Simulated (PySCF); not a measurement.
Molecule: SMILES CO[SiH2]O (CH₆O₂Si), singlet. Atoms near the plane z = 1.5 Å, at the B3LYP/def2-SVP optimised geometry (x, y, z in Å): O2 (0.2, -0.2, 0.0), Si3 (-1.5, -0.2, 0.0), O4 (-2.0, 1.4, 0.0), H7 (1.1, -2.0, 0.4), H8 (-2.0, -0.8, 1.2).

Computed with B3LYP/def2-TZVP (PySCF 2.14.0). The values are rescaled to run from 0 to 1.

```
|                           |
|                           |
|                           |
|                           |
|                           |
|     ..:..                 |
|    .:---::.               |
|    :--==--.               |
|   .:-====-:.              |
|   .:-=++=--:..            |
|   .:-==+==--:::.          |
|   .:-=+++==----:.         |
|   :-=+**++=====-:         |
|  .:=+###**++++=-:.        |
|  .-+*%@%#*++++=-:.        |
|  .-+#%@@%*+====-::.       |
|  .-+*%@%#*+=------:.      |
|  .:=+###*+=---===-:.      |
|   .-=++++=-::-====-.      |
|    :--==-::.:-====-.      |
|     .:::..  .--==-:.      |
|             .::--:.       |
|              ..:..        |
|                           |
|                           |
|                           |
|                           |
```
Scale: ten equal steps from 0.000 (start of ' ') to 1.00 (end of '@'), in the order ' .:-=+*#%@'; x runs from -4.50 to 4.50, y from -4.50 (bottom) to 4.50 (top).

Which quantity is mapped?
(A) electrostatic potential
(B) electron localisation function
(C) log10 of the electron density
(D) Laplacian of the electron density

C, log10 of the electron density. In full: log10 of the electron density (e/bohr³), floored at −4.
